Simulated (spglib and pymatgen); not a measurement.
Hf(MoO4)2: one structure

The cell below is in an arbitrary setting: basis, origin, orientation and order of atoms are not standard.

```cif
data_Hf2Mo4O16
_chemical_formula_sum 'Hf2 Mo4 O16'
_space_group_name_H-M_alt 'P 1'
_space_group_IT_number 1
_cell_length_a 8.09010
_cell_length_b 7.55904
_cell_length_c 12.36062
_cell_angle_alpha 30.724
_cell_angle_beta 70.898
_cell_angle_gamma 90.000
loop_
_space_group_symop_operation_xyz
  'x, y, z'
loop_
_atom_site_label
_atom_site_type_symbol
_atom_site_fract_x
_atom_site_fract_y
_atom_site_fract_z
_atom_site_occupancy
Hf1 Hf 0.82701 0.16313 0.21973 1
Hf2 Hf 0.86801 0.66313 0.21973 1
Mo1 Mo 0.35442 0.22423 0.65043 1
Mo2 Mo 0.78512 0.10203 0.78903 1
Mo3 Mo 0.90990 0.72423 0.65043 1
Mo4 Mo 0.34060 0.60203 0.78903 1
O1 O 0.43146 0.32920 0.96905 1
O2 O 0.19219 0.99309 0.92757 1
O3 O 0.26356 0.49706 0.47041 1
O4 O 0.18078 0.99706 0.47041 1
O5 O 0.50283 0.83317 0.51189 1
O6 O 0.53384 0.16573 0.52939 1
O7 O 0.90003 0.33317 0.51189 1
O8 O 0.86735 0.15122 0.40393 1
O9 O 0.05155 0.17504 0.03553 1
O10 O 0.82767 0.67504 0.03553 1
O11 O 0.64347 0.65122 0.40393 1
O12 O 0.85152 0.66573 0.52939 1
O13 O 0.84350 0.16053 0.91007 1
O14 O 0.51424 0.82920 0.96905 1
O15 O 0.79499 0.49309 0.92757 1
O16 O 0.16118 0.66053 0.91007 1
```

Question: Determine the space group and list the independent atoms.

Answer: Monoclinic, point group 2/m, Pearson symbol mS44; the primitive cell holds 22 atoms. Sites, in one of the equivalent choices of origin:

Space group C2/c (No. 15); a = 11.4754 Å, b = 8.0901 Å, c = 7.5590 Å, α = γ = 90.00°, β = 122.31°

| atom | site | symmetry | x | y | z |
|---|---|---|---|---|---|
| Hf | 4e | 2 | 0.0000 | 0.0205 | 0.2500 |
| Mo | 8f | 1 | 0.2847 | 0.2223 | 0.2418 |
| O | 8f | 1 | 0.1461 | 0.1986 | 0.2878 |
| O | 8f | 1 | 0.3452 | 0.3412 | 0.0623 |
| O | 8f | 1 | 0.3747 | 0.0414 | 0.3346 |
| O | 8f | 1 | 0.0921 | 0.1119 | 0.5777 |

Coordinates from mp-559188 of the Materials Project (computed, not measured). Analysis: spglib and pymatgen, 0.01 Å.
